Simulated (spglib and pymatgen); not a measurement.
## Li(TiSe2)3 in P-3m1

```cif
data_LiSe6Ti3
_chemical_formula_sum 'Li1 Ti3 Se6'
_space_group_name_H-M_alt 'P-3m1'
_space_group_IT_number 164
_space_group_name_Hall '-P 3 2"'
_cell_length_a 3.59778
_cell_length_b 3.59778
_cell_length_c 22.21874
_cell_angle_alpha 90.000
_cell_angle_beta 90.000
_cell_angle_gamma 120.000
loop_
_atom_site_label
_atom_site_type_symbol
_atom_site_symmetry_multiplicity
_atom_site_Wyckoff_symbol
_atom_site_fract_x
_atom_site_fract_y
_atom_site_fract_z
_atom_site_occupancy
Li1 Li 1 b 0.00000 0.00000 0.50000 1
Ti1 Ti 1 a 0.00000 0.00000 0.00000 1
Ti2 Ti 2 c 0.00000 0.00000 0.35258 1
Se1 Se 2 d 0.33333 0.66667 0.42405 1
Se2 Se 2 d 0.66667 0.33333 0.28665 1
Se3 Se 2 d 0.33333 0.66667 0.06793 1
```

Q: Do the factor-group analysis of the Γ-point phonons.

A: Point group -3m, 10 atoms in the primitive cell, 30 modes. Γ = 4A1g + 4Eg + 6A2u + 6Eu. Acoustic: A2u + Eu. IR active: 5A2u + 5Eu. Raman active: 4A1g + 4Eg. Silent: none. (Labels as in phonopy's character tables, standard setting.)

Coordinates from mp-8132 of the Materials Project (computed, not measured). Worked out with spglib and pymatgen to 0.01 Å.
